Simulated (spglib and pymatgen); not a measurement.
Space group P2₁2₁2₁ (No. 19); a = 7.2632 Å, b = 7.3878 Å, c = 12.9658 Å, α = 90.00°, β = 90.00°, γ = 90.00°

```tsv
atom	site	symmetry	x	y	z
Rb	4a	1	0.3291	0.1507	0.2889
Rb	4a	1	0.9060	0.1008	0.0824
Sb	4a	1	0.0912	0.0558	0.5344
Sb	4a	1	0.1723	0.6706	0.1190
```

### Question
Do the factor-group analysis of the Γ-point phonons.

### Answer
Point group 222, 16 atoms in the primitive cell, 48 modes. Γ = 12A + 12B1 + 12B2 + 12B3. Acoustic: B1 + B2 + B3. IR active: 11B1 + 11B2 + 11B3. Raman active: 12A + 11B1 + 11B2 + 11B3. Silent: none. (Labels as in phonopy's character tables, standard setting.)

The structure is the DFT-relaxed one (GGA, GGA+U or r2SCAN) of Materials Project entry mp-7444. By spglib and pymatgen, symprec 0.01 Å.
